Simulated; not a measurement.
Species: C$_{2}$H$_{2}$, charge 0, singlet. A triplet may lie lower; no result for it is given here. C2H2 (SMILES [C]=C).
wB97X-D3(BJ)/def2-SVP geometry:
```xyz
4

C      0.6083     0.2939     0.4686
C     -0.3546    -0.1713    -0.2731
H     -0.2872    -1.1855    -0.6889
H     -1.2353     0.4499    -0.4838
```

Hartree-Fock and CCSD correlation energies in hartree. Radicals and triplets start from unrestricted determinants; spin-orbit coupling is neglected. Correlated methods leave the cores frozen. No relativity. The restricted determinant of C2H2 ([C]=C, singlet) is unstable towards broken spin symmetry in at least one set run.

```
basis    X      E(HF)  E(corr, CCSD)
-------  -  ---------  -------------
cc-pVTZ  3  -76.79322       -0.30933
cc-pVQZ  4  -76.79810       -0.32401
cc-pV5Z  5  -76.79927       withheld
```

Q: Fit E(corr) = E∞ + A/X³ to X = 3 and 4, predict X = 5, and compare with the run.

A: A = (-0.30933 - (-0.32401))/(1/27 - 1/64) = 0.6856; E∞ = -0.32401 - A/64 = -0.33472; at X = 5, E∞ + A/125 = -0.32924. The run gave -0.32869, 0.55 mEh above the prediction. The same form on X = 4 and 5 gives E∞ = -0.33360, 1.12 mEh above the first estimate.
